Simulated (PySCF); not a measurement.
Gas-phase reaction: 2 InHCl2 + Cl2 → 2 InCl2 + 2 HCl

Energies from PySCF, thermal terms from the rigid-rotor harmonic-oscillator model, ideal gas at 1 bar. † marks an energy on the PBE0/def2-TZVP geometry and frequencies; other levels use their own. MP2 and CCSD(T) freeze the core. Open shells (unrestricted): InCl2 (multiplicity 2); the rest are closed-shell singlets. In: scalar-relativistic def2 core potential, no spin-orbit coupling. InHCl2, InCl2: computed as isolated molecules; such fragments, hydroxides, amides, oligomers or adducts are transient or little studied in the gas. MP2 isn't extrapolated to the basis-set limit. CCSD(T) isn't extrapolated to the basis-set limit.

```
level                ΔH°(298 K), kJ
-------------------  --------------
CCSD(T)/def2-SVP†               -78
CCSD(T)/def2-TZVPP†             ___
HF/def2-TZVP†                   ___
MP2/def2-SVP†                   -85
PBE/def2-SVP                    -81
PBE/def2-TZVP†                  ___
PBE0/def2-QZVP†                 -66
r2SCAN/def2-TZVP†               -69
LDA/def2-TZVP†                  ___
ωB97M-V/def2-TZVP†              -38
ωB97X-V/def2-TZVP†              -31
```

Problem. Complete the blanks.

Solution. 
- CCSD(T)/def2-TZVPP†, ΔH°(298 K), kJ: -57
- HF/def2-TZVP†, ΔH°(298 K), kJ: -122
- PBE/def2-TZVP†, ΔH°(298 K), kJ: -67
- LDA/def2-TZVP†, ΔH°(298 K), kJ: -23
